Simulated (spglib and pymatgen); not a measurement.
# YbIr$_{2}$: a form to analyse

Input:

```yaml
crystal:
  lattice:
    - [0.00000, 3.76838, 3.76838]
    - [3.76838, 0.00000, 3.76838]
    - [3.76838, 3.76838, 0.00000]
  atoms:
    - { symbol: Yb, position: [0.50000, 0.50000, 0.50000] }
    - { symbol: Yb, position: [0.75000, 0.75000, 0.75000] }
    - { symbol: Ir, position: [0.62500, 0.12500, 0.12500] }
    - { symbol: Ir, position: [0.12500, 0.12500, 0.62500] }
    - { symbol: Ir, position: [0.12500, 0.62500, 0.12500] }
    - { symbol: Ir, position: [0.12500, 0.12500, 0.12500] }
```

Task: What is the symmetry of this crystal? Give space group, standard cell and sites.

Result: Cubic, point group m-3m, Pearson symbol cF24, cubic Laves (MgCu2 type) structure; the primitive cell holds 6 atoms. Sites, in one of the equivalent choices of origin:

Space group Fd-3m, origin choice 1 (No. 227); a = 7.537 Å, b = 7.537 Å, c = 7.537 Å, α = 90.00°, β = 90.00°, γ = 90.00°

```json
[
 {"atom": "Yb", "site": "8a", "symmetry": "-43m", "x": "0.0000", "y": "0.0000", "z": "0.0000"},
 {"atom": "Ir", "site": "16d", "symmetry": ".-3m", "x": "0.6250", "y": "0.6250", "z": "0.6250"}
]
```

Coordinates from mp-1584 of the Materials Project (computed, not measured). Analysis: spglib and pymatgen, 0.01 Å.
